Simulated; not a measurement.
Input and output of a relaxation of cell and atoms for CdS (F-43m, 2 atoms in the cell).

Method: PBE (plane waves, PAW).

The change in words: atoms on their sites; basis.ecutwfc: 420 eV → 355 eV; relax: default → cell and atoms. Reference geometry:
```yaml
crystal:
  lattice:
    - [0.00000, 2.89545, 2.89545]
    - [2.89545, 0.00000, 2.89545]
    - [2.89545, 2.89545, 0.00000]
  atoms:
    - { symbol: Cd, position: [0.00498, 0.00498, 0.00498] }
    - { symbol: S, position: [0.25000, 0.25000, 0.25000] }
```

Reference input (self-consistent single point, DFT, PBE, plane waves, default PAW files): basis.ecutwfc = 420 eV; kpoints.mp_grid.grid = 7 7 7; hamiltonian.xc = pbe; hamiltonian.pseudopotentials = {kind: paw} (the program's default PAW files); scf.occupations.method = fermi_dirac; scf.occupations.width = 0.02 eV. This run's input differs from it in these lines:

Input for the program:
```diff
@@ -6,6 +6,6 @@
   atoms:
-    - { symbol: Cd, position: [0.004985, 0.004985, 0.004985] }
+    - { symbol: Cd, position: [0.000000, 0.000000, 0.000000] }
     - { symbol: S, position: [0.250000, 0.250000, 0.250000] }
 basis:
-  ecutwfc: 420.0
+  ecutwfc: 355.0
 kpoints:
@@ -21,2 +21,4 @@
     width: 0.02
+relax:
+  cell: {}
 output:
```

Output (repeated stretches shortened):

```
   [... SCF lines of the steps left out ...]
relax step   1: F+E_penalty+E_count = -9157.77979869 eV  Δ(F+E_penalty+E_count) = +0.000e0 eV  max|allowed force component| = 1.619e-16 eV/Å  Δτ_max = 0.0000 Å  P = +4.361 GPa  Ω = 48.549 Å³  (6 SCF iters, dr2 threshold 1.00e-7 eV, accepted)
relax step   2: F+E_penalty+E_count = -9157.81819677 eV  Δ(F+E_penalty+E_count) = -3.840e-2 eV  max|allowed force component| = 8.327e-17 eV/Å  Δτ_max = 0.0000 Å  P = -0.014 GPa  Ω = 51.768 Å³  energy of the carried Pulay correction = -3.291e-3 eV  [...]
   [... lines left out ...]
relax step   6: F+E_penalty+E_count = -9157.82440383 eV  Δ(F+E_penalty+E_count) = +3.979e-5 eV  max|allowed force component| = 7.864e-17 eV/Å  Δτ_max = 0.0000 Å  P = +0.001 GPa  Ω = 52.045 Å³  energy of the carried Pulay correction = -4.805e-5 eV  [...]
relax step   7: F+E_penalty+E_count = -9157.82440383 eV  Δ(F+E_penalty+E_count) = -7.440e-10 eV  max|allowed force component| = 6.823e-17 eV/Å  Δτ_max = 0.0000 Å  P = +0.001 GPa  Ω = 52.045 Å³  stress off target by 7.63e-4 GPa  SCF on the basis [...]
basis re-selected at this cell: Δ(F+E_penalty+E_count) = -7.440e-10 eV, ΔP = +0.000 GPa vs the last step
the relaxation is at rest under the 24 symmetry operations that the run kept from its start: a minimum is not shown …
Stability not checked: this state was not tested for a lower state beside it, because too few of the mixer's solves of this state at the end of the SCF gave a …
Free energy (F): -9157.824404 eV
Internal energy: -9157.824404 eV  (E = F + TS)
   [... lines left out ...]
Fermi energy:    6.785442 eV
   [... lines left out ...]
to start a new deck from the relaxed geometry:
  cell:  # Å, volume = 52.0448 Å³
    - [1.4012273090462871e-33, 2.96334668801685, 2.96334668801685]
    - [2.96334668801685, 1.0318128366613572e-33, 2.96334668801685]
    - [2.96334668801685, 2.96334668801685, 2.8406699083392912e-33]
  atoms:
    - { symbol: Cd, position: [-8.0234609315205e-34, 4.392810216393779e-34, 1.179268610142305e-33] }
    - { symbol: S, position: [0.25, 0.25, 0.25] }
```

The run converged. 

Summary of the result:
| Quantity | Result |
|---|---|
| Free energy E − TS (on the zero of these files) | -9157.8244 eV |
| Top of the valence band (on the code's own zero) | 6.25 eV |
| Gap on the k-point mesh | 1.04 eV |
| Pressure | 0.00 GPa |
| Final cell | a = 4.191 Å, b = 4.191 Å, c = 4.191 Å, α = 60.00°, β = 60.00°, γ = 60.00° |
| Final volume per atom | 26.02 Å³ |
| Relaxation steps | 7 |

The starting cell has typed, rounded lattice constants, without a prior relaxation at this level. Its lattice was rescaled by up to half a per cent. The relaxation keeps the symmetry of its start, so its end need not be a minimum. The program's pressure includes its estimate of the finite-basis (Pulay) stress. The cutoff lies below the one recommended for these files.
